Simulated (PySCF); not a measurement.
Gas-phase reaction: 3 GeF4 + 4 GeH3 → Ge3H8 + 4 GeHF3

Computed with PySCF and rigid-rotor harmonic-oscillator thermochemistry at 1 bar. † marks an energy on the PBE0/def2-TZVP geometry and frequencies; other levels use their own. MP2 freezes the core. Open shells (unrestricted): GeH3 (multiplicity 2); the rest are closed-shell singlets. Ge: all electrons, no relativistic terms. GeH3, GeHF3: computed as isolated molecules; such fragments, hydroxides, amides, oligomers or adducts are transient or little studied in the gas. MP2 isn't extrapolated to the basis-set limit; its ΔH°(298 K) is -604.7 kJ in def2-SVP and -652.0 kJ in def2-TZVPP. The harmonic model lacks anharmonicity and excited electronic states, which grow with temperature; levels with a mode under 35 cm⁻¹ are left out. Internal rotation in Ge3H8 is treated as a harmonic vibration of one conformer, which makes the entropy rough.

ΔH° and ΔS° at 298 K: BLYP/def2-TZVP† -608 kJ, -263 J/K; MP2/def2-TZVPP† -652 kJ, -263 J/K; PBE/def2-SVP -635 kJ, -263 J/K; PBE0/def2-QZVP† -626 kJ, -263 J/K.

Q: With the heat capacities included, give log10 K (1 bar) at 500, 1000, 1400, 1600, 2000 K from BLYP/def2-TZVP†, MP2/def2-TZVPP†, PBE/def2-SVP, PBE0/def2-QZVP†.

A: 
```
T (K)  BLYP/def2-TZVP†  MP2/def2-TZVPP†  PBE/def2-SVP  PBE0/def2-QZVP†
-----  ---------------  ---------------  ------------  ---------------
500               49.8             54.4          52.7             51.7
1000              18.4             20.7          19.8             19.3
1400               9.6             11.3          10.7             10.3
1600               6.9              8.4           7.8              7.5
2000               3.2              4.4           3.9              3.7
```
